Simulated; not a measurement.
Input and output of a self-consistent single point for a (100) slab of AlB2 (cut from a parent of space group no. 191; 9 atoms in the cell) (unnamed code).

Computed with PBEsol, PAW files made with PBE (plane waves; the unnamed code).

```xyz
9
Lattice="3.0010 0.0000 0.0000 0.0000 3.2502 0.0000 0.0000 0.0000 20.9304" Properties=species:S:1:pos:R:3 pbc="T T T"
Al     0.7502     0.0000     7.8663
B      2.2507     1.6251     7.0000
B      2.2507     1.6251     8.7326
Al     2.2507     0.0000    10.4652
B      0.7502     1.6251     9.5989
B      0.7502     1.6251    11.3315
Al     0.7502     0.0000    13.0641
B      2.2507     1.6251    12.1978
B      2.2507     1.6251    13.9304
```

Reference input (self-consistent single point, DFT, PBEsol, plane waves, PAW files made with PBE): basis.ecutwfc = 420 eV; kpoints.mp_grid.grid = 10 9 1; hamiltonian.xc = pbesol; hamiltonian.pseudopotentials = {kind: paw} (the program's default PAW files); scf.occupations.method = gaussian; scf.occupations.width = 0.1 eV. This run's input differs from it in these lines:

Input for the unnamed code:
```diff
@@ -19,3 +19,3 @@
 kpoints:
-  mp_grid: { grid: [10, 9, 1] }
+  mp_grid: { grid: [7, 6, 1] }
 hamiltonian:
```

The program printed (abridged):

```
SCF iter   1: F=—  HF=-2489.174338 eV  |F-HF|=—  |Δ(HF+E_count)|=         —  Δρ=5.29e-2  dr2=1.59e1  ethr=3.10e-3  ⟨swp⟩=9.0  Hψ=2633  notcnv=0  defer=3
all-band conjugate gradients solve this SCF's bands
preconditioner: auto → LDOS
SCF iter   2: F=—  HF=-2485.133480 eV  |F-HF|=—  |Δ(HF+E_count)|=    4.04e0  Δρ=2.41e-2  dr2=1.49e0  ethr=3.10e-3  ⟨swp⟩=4.2  Hψ=1118  notcnv=0  defer=54
   [... lines left out ...]
SCF iter   5: F=—  HF=-2484.800496 eV  |F-HF|=—  |Δ(HF+E_count)|=   7.48e-5  Δρ=2.83e-4  dr2=2.49e-4  ethr=2.39e-5  ⟨swp⟩=2.3  Hψ=508  notcnv=0  defer=53
SCF iter   6: F=—  HF=-2484.800570 eV  |F-HF|=—  |Δ(HF+E_count)|=   7.38e-5  Δρ=8.73e-5  dr2=1.97e-5  ethr=9.23e-7  ⟨swp⟩=2.1  Hψ=541  notcnv=0  defer=53
SCF iter   7: F=—  HF=-2484.800581 eV  |F-HF|=—  |Δ(HF+E_count)|=   1.12e-5  Δρ=1.43e-5  dr2=7.61e-7  ethr=7.30e-8  ⟨swp⟩=2.5  Hψ=597  notcnv=0  defer=53
SCF iter   8: F=-2484.800582 eV  HF=-2484.800582 eV  |F-HF|=2.28e-8  |Δ(HF+E_count)|=   6.87e-7  Δρ=3.35e-6  dr2=4.60e-8  ethr=3.70e-10  ⟨swp⟩=18.1  Hψ=3063  notcnv=0
SCF 1 converged in 8 iterations: F = -2484.800582 eV  dr2 = 4.60e-8
Free energy (F): -2484.800582 eV
Internal energy: -2484.786327 eV  (E = F + TS)
E sigma→0 (E₀):  -2484.793455 eV
Entropy (-TS):   -0.014255 eV (-1.584 meV/atom)
Fermi energy:    0.598402 eV
--- Forces (eV/Å), atoms counted from 1 ---
  atom   1  Al     0.00000000     0.00000000    -1.67660072
  atom   2  B      0.00000000     0.00000000     1.14324235
  atom   3  B      0.00000000     0.00000000    -0.08953983
  atom   4  Al     0.00000000     0.00000000     0.00000000
  atom   5  B      0.00000000     0.00000000     0.28563112
  atom   6  B      0.00000000     0.00000000    -0.28563112
  atom   7  Al     0.00000000     0.00000000     1.67660072
  atom   8  B      0.00000000     0.00000000     0.08953983
  atom   9  B      0.00000000     0.00000000    -1.14324235
--- Stress (GPa, compression-positive) ---
       -4.800192       0.000000       0.000000
        0.000000      -5.342889       0.000000
        0.000000       0.000000       0.475744
  P = ⅓ Tr σ = -3.2224 GPa (-32.224 kbar)
  The stress holds the Pulay correction. Without it, at fixed plane waves, as pw.x and ABINIT print it: P = -3.2705 GPa
```

The run converged in 8 iterations. Against the reference run the free energy rises by 6.8 meV/atom and the largest force goes from 1.781 to 1.677 eV/Å.

The starting cell has typed, rounded lattice constants, without a prior relaxation at this level. The slab is cut from that crystal, and its faces are unrelaxed. Its lattice was rescaled by up to half a per cent. Spin polarisation is off, though cut faces can carry moments; the slab shows no gap. Forces in this geometry exceed 1 eV/Å.
